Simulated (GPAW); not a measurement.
# Ti K-edge XANES of rock-salt (TiN)₁₋ₓ(TiC)ₓ at x = 0.125, part 3 of 3

What does the Ti K edge look like in rock-salt (TiN)₁₋ₓ(TiC)ₓ at x = 0.125?

GPAW 26.7.0; X-ray absorption from dipole matrix elements to empty bands, plane-wave PAW PBE.

So far. Step 5 (Spectrum with XCH, Ti atom 3): Main maxima below 29 eV (height): 4.3 eV (0.52), 8.9 eV (0.81) and 17.0 eV (2.56). A K edge sees empty p states. The first eV above the zero hold little dipole weight, as the lowest empty bands are of d character; the main edge, of 4p character, rises through 0.6 near 8 eV above the zero. Step 5 (Spectrum with XCH, Ti atom 3): The total-energy difference is 4984.00 eV.

### Step 7. Spectrum with XCH, N atom 2

The holes are 6.0 Å apart. The excited electron is kept in the cell, where it fills the lowest empty states and screens the hole. After the field has converged, empty bands are computed with the density fixed and the dipole matrix elements are summed.

The absorber has 6 Ti at 2.12 Å (octahedral).

Input file xas.py:

```python
import numpy as np
from ase import Atoms
from ase.parallel import parprint, paropen
from gpaw import GPAW, PW, FermiDirac, Mixer, MixerDif, setup_paths
from gpaw.test import gen
setup_paths.insert(0, '.')
gen('N', name='fch1s', xcname='PBE', corehole=(1, 0, 1), write_xml=True)
from gpaw.mpi import world
world.barrier()

atoms = Atoms('TiNTiNTiNTiCTiNTiNTiNTiN',
    cell=[[0, 4.251, 4.251],
     [4.251, 0, 4.251],
     [4.251, 4.251, 0]],
    scaled_positions=[[0.0010433, 0.9993943, 0.0001892],
     [0.7506072, 0.2495399, 0.2499539],
     [0.9984797, 0.9981187, 0.5018889],
     [0.7507127, 0.2496954, 0.7499343],
     [0.9984326, 0.5019173, 0.9982498],
     [0.7506075, 0.7497843, 0.250189],
     [0.9987167, 0.5016285, 0.5022038],
     [0.7505516, 0.7498302, 0.7502476],
     [0.50244, 0.9981834, 0.9978258],
     [0.2504576, 0.2497779, 0.2501789],
     [0.5024211, 0.9972438, 0.502039],
     [0.2505384, 0.2496836, 0.7501155],
     [0.5027765, 0.5013924, 0.9982489],
     [0.2507708, 0.7497048, 0.2500207],
     [0.5003212, 0.4996374, 0.4998902],
     [0.2506021, 0.7496207, 0.7499847]],
    pbc=True)
atoms.calc = calc = GPAW(legacy_gpaw=True, mode=PW(500, force_complex_dtype=True), xc='PBE', setups={1: 'fch1s'},
    kpts={'size': (5, 5, 5), 'gamma': True}, occupations=FermiDirac(0.1),
    charge=-1, mixer=Mixer(0.1, 5, 50), maxiter=150,
    convergence={'density': 0.0001, 'eigenstates': 1e-6}, txt='scf.txt')
energy = atoms.get_potential_energy() + calc.get_reference_energy()
ef = calc.get_fermi_level()
out = dict(energy=energy, fermi=ef, forces=atoms.get_forces().tolist())
parprint(f'all-electron energy {energy:.4f} eV, Fermi level {ef:.4f} eV')
ev = np.array([[calc.get_eigenvalues(k, s) for k in range(len(calc.get_ibz_k_points()))] for s in range(calc.get_number_of_spins())])
out['homo'], out['lumo'], out['counts'] = ev[ev < ef].max(), ev[ev > ef].min(), sorted(set((ev < ef).sum((0, 2)).tolist()))
out['filled'] = (ev[:, 0] < ef).sum(1).tolist()

from ase.units import Ha
from gpaw.xas import dipole_matrix_elements
nb = int(calc.get_number_of_electrons() / 2) + 121
top, nb = nb, nb + 8 + nb // 12
nscf = calc.fixed_density(kpts={'size': (6, 6, 6), 'gamma': True}, nbands=nb,
    convergence={'bands': top, 'eigenstates': 5e-3}, maxiter=60, txt='nscf.txt')
cell = atoms.cell.array
ops = [cell.T @ U.T @ np.linalg.inv(cell.T) for U in nscf.wfs.kd.symmetry.op_scc]
E = np.arange(-6, 30, 0.1)
fwhm = np.interp(E, [4, 25], [0.9, 3.5])
Y, X, zero, highest = 0, 0, 1e9, 1e9
for spin in range(nscf.get_number_of_spins()):
    wfs = nscf.wfs
    mine = wfs.bd.get_slice()  # this rank's bands
    A = dipole_matrix_elements(wfs.setups[1])
    eps = np.zeros((wfs.kd.nibzkpts, nb))
    d = np.zeros((3, A.shape[1], wfs.kd.nibzkpts, nb), complex)
    for kpt in wfs.kpt_u:
        if kpt.s == spin and 1 in kpt.P_ani:
            eps[kpt.k, mine] = kpt.eps_n * Ha
            d[:, :, kpt.k, mine] = (kpt.weight * wfs.nspins / 2) ** 0.5 * np.inner(A, kpt.P_ani[1])
    world.sum(eps)
    world.sum(d)
    T = np.einsum('amkn,bmkn->abkn', d, d.conj()).real
    T = sum(np.einsum('ai,ijkn,bj->abkn', R, T, R) for R in ops) / len(ops)
    empty = eps > ef
    zero, highest = min(zero, eps[empty].min()), min(highest, eps[:, top - 1].min())
    lines = [(eps, T, empty)] if spin == 0 else lines + [(eps, T, empty)]
for eps, T, empty in lines:
    f = np.einsum('aakn->akn', T).reshape(3, -1)
    x = eps.ravel() - zero
    w = np.interp(x, E, fwhm) / 2.35482
    g = np.exp(-0.5 * ((E[:, None] - x) / w) ** 2) / (w * (2 * np.pi) ** 0.5)
    Y = Y + (f * empty.ravel()) @ g.T
    X = X + (f * ~empty.ravel()) @ g.T
out.update(E=E.round(2).tolist(), xas=Y.tolist(), xes=X.tolist(), zero=zero, valid=highest - zero, nk=len(eps), nb=nb)
for i in range(0, len(E), 10):
    parprint(f'{E[i]:7.2f}', *(f'{v:10.3e}' for v in Y[:, i]))
import json
with paropen('out.json', 'w') as f:
    json.dump(out, f)
```

Launch:

```console
> OMP_NUM_THREADS=1 mpirun -n 4 gpaw python xas.py
```

Numbers of over 12 decimals in the logs are rounded to 6 here.

The log of the run:

```text
Input parameters:
  charge: -1
  convergence: {density: 0.0001,
                eigenstates: 1e-06}
  kpts: {gamma: True,
         size: (5, 5, 5)}
  maxiter: 150
  mixer: {backend: pulay,
          beta: 0.1,
          method: separate,
          nmaxold: 5,
          weight: 50}
  mode: {ecut: 500.0,
         force_complex_dtype: True,
         name: pw}
  occupations: {fixmagmom: False,
[...]
*p    :     0.078644
*d    :     0.000000
--------------------------------

Diagonalizing with gridspacing h=0.050

state   all-electron     PAW
-------------------------------
2s:      -1.344151    -1.345632
2p:      -0.921356    -0.925433
*d:                   -0.065555
*f:                   -0.013847
-------------------------------
all-electron energy -196929.5269 eV, Fermi level 12.3039 eV
[...]
28.00  1.198e-04  1.188e-04  1.196e-04
  29.00  1.466e-04  1.427e-04  1.436e-04
[key lines of the parts left out:]
Converged after 22 iterations.
Dipole moment: (1.101812, 0.938881, 1.111550) |e|*Ang
Free energy:   -158.102700
Fermi level: 12.30388
```

Elapsed: 9.3 min, on 4 MPI ranks of Arm Neoverse V2, shared host; peak memory 1.1 GiB; 37 min of CPU time.

The N K spectrum, N atom 2, excited-electron core hole (neutral cell) (energy from the lowest empty level; intensity scaled to a mean of 1 over the first 20 eV):

```csv
E (eV),isotropic,ε ∥ x,ε ∥ y
-2.0,0.00,0.00,0.00
-1.5,0.00,0.00,0.00
-1.0,0.00,0.00,0.00
-0.5,0.10,0.11,0.09
0.0,0.62,0.62,0.62
0.5,1.31,1.23,1.35
1.0,1.73,1.66,1.75
1.5,2.27,2.46,2.16
2.0,2.26,2.32,2.22
2.5,1.26,1.20,1.29
3.0,0.86,0.89,0.85
3.5,1.10,1.15,1.08
4.0,1.53,1.64,1.49
4.5,1.73,1.76,1.72
5.0,1.44,1.29,1.51
5.5,0.76,0.50,0.89
6.0,0.29,0.16,0.36
6.5,0.22,0.20,0.23
7.0,0.36,0.40,0.35
7.5,0.60,0.71,0.54
8.0,0.81,1.01,0.71
8.5,0.94,1.17,0.83
9.0,1.03,1.18,0.96
9.5,1.13,1.16,1.12
10.0,1.24,1.22,1.26
10.5,1.35,1.35,1.35
11.0,1.48,1.54,1.46
11.5,1.64,1.71,1.61
12.0,1.72,1.73,1.72
12.5,1.63,1.55,1.67
13.0,1.38,1.24,1.45
13.5,1.06,0.93,1.12
14.0,0.75,0.67,0.79
14.5,0.51,0.47,0.53
15.0,0.38,0.36,0.39
15.5,0.35,0.33,0.36
16.0,0.40,0.38,0.42
16.5,0.49,0.46,0.51
17.0,0.57,0.53,0.59
17.5,0.61,0.56,0.63
18.0,0.60,0.56,0.62
18.5,0.55,0.54,0.56
19.0,0.50,0.52,0.50
19.5,0.46,0.49,0.44
20.0,0.42,0.46,0.40
20.5,0.39,0.42,0.38
21.0,0.36,0.39,0.35
21.5,0.34,0.35,0.34
22.0,0.32,0.33,0.32
22.5,0.32,0.32,0.32
23.0,0.32,0.32,0.32
23.5,0.33,0.34,0.33
24.0,0.36,0.36,0.35
24.5,0.39,0.40,0.39
25.0,0.44,0.46,0.44
25.5,0.51,0.52,0.50
26.0,0.59,0.60,0.59
26.5,0.69,0.69,0.68
27.0,0.79,0.79,0.79
27.5,0.90,0.90,0.90
28.0,1.01,1.01,1.00
28.5,1.12,1.13,1.11
29.0,1.22,1.24,1.21
29.5,1.31,1.34,1.29
```

Main maxima below 24 eV (height): 1.8 eV (2.43), 4.5 eV (1.73), 12.0 eV (1.72) and 17.6 eV (0.61). A K edge sees empty p states; the first features are N p mixed into the empty d states of the Ti neighbours, and the broad ones above probably into the cations' higher empty bands.

The total-energy difference is 405.39 eV. One term is added: -7.82 eV, since the hole is spin-paired here and a spin-polarised one costs that much less in the free atom (computed apart). The photon energy is then 397.57 eV. The functional leaves an error of a few eV in such absolute values.

### Step 8. Outcome

| Property | Result |
| --- | --- |
| absorber and edge | Ti K, atom 3 of the ground-state input (counted from 1) |
| surroundings | 1 C at 2.11 Å, 4 N at 2.12 Å and 1 N at 2.14 Å (octahedral) |
| highest intensity below 24 eV | 17.0 eV above the zero, height 2.56 |
| photon energy of the zero, with the added terms | 4961.2 eV (raw 4984.0 eV; uncertain by a few eV) |

**Reading.** The Ti K edge of atom 3, with 1 C at 2.11 Å, 4 N at 2.12 Å and 1 N at 2.14 Å (octahedral), has its highest intensity of the first 24 eV at 17.0 eV above the zero, near 4978 eV in photon energy (uncertain by a few eV), 2.6 times the mean level of the first 20 eV (Gaussian full width 0.94 eV up to 4 eV, rising linearly to 3.5 eV at 25 eV). At the Ti K edge of atom 3 polarisation matters most near 16.6 eV, where the curves differ by 0.3 on this scale. The strongest dipole feature below the main edge lies at 4.3 eV (height 0.52); the site lacks an inversion centre, which allows local p–d mixing besides the mixing with the neighbours' empty states; the run doesn't separate the two. Quadrupole 1s→3d transitions, which feed the pre-edge, are not in the dipole spectrum. The holes are only 6.0 Å apart, so the shape is probably not converged with cell size; no larger cell was run here.

[Banner, clock and machine lines of the logs are left out without a mark of their own.]

[Logs are printed without paths, hosts, clocks, repeated set-up lines and the standing remarks that a program may print on its own settings, such as how far it seeks lower states.]

[Hosts, paths, dates, database ids (printed as entryN), source tags and the programs' standing remarks are cut or masked in the printed files.]

[Lists of maxima count a maximum above −3 eV only where it reaches 4 % of the highest in the window and stands out from its surroundings by 2 % of it (1.5 % where it reaches 55 %); shoulders and weaker maxima are passed over, and of the rest the first, up to two pre-edge ones and the few strongest are named.]
